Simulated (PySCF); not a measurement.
Gas-phase reaction: SiCl2 + 2 Cl → SiCl4

Method: PySCF energies plus ideal-gas RRHO corrections (1 bar). Table values come from the NASA 1993 polynomials. † marks an energy on the PBE0/def2-TZVP geometry and frequencies; other levels use their own. 6-31G* has spherical d functions here. Open shells (unrestricted): Cl (multiplicity 2); the rest are closed-shell singlets. Spin-orbit splitting is ignored; it lowers the true energy and changes the entropy of Cl. B3LYP is the form with VWN-RPA correlation. The table's entry may be an old estimate for SiCl2, SiCl4 (not checked at source).

B3LYP/6-31G* gives ΔH°(298 K) = -652.0 kJ.

**Question.** What does r2SCAN/def2-TZVP† give, and where does the table lie?

**Answer.** r2SCAN/def2-TZVP†: -756.8 kJ. Table: -736.7 kJ.
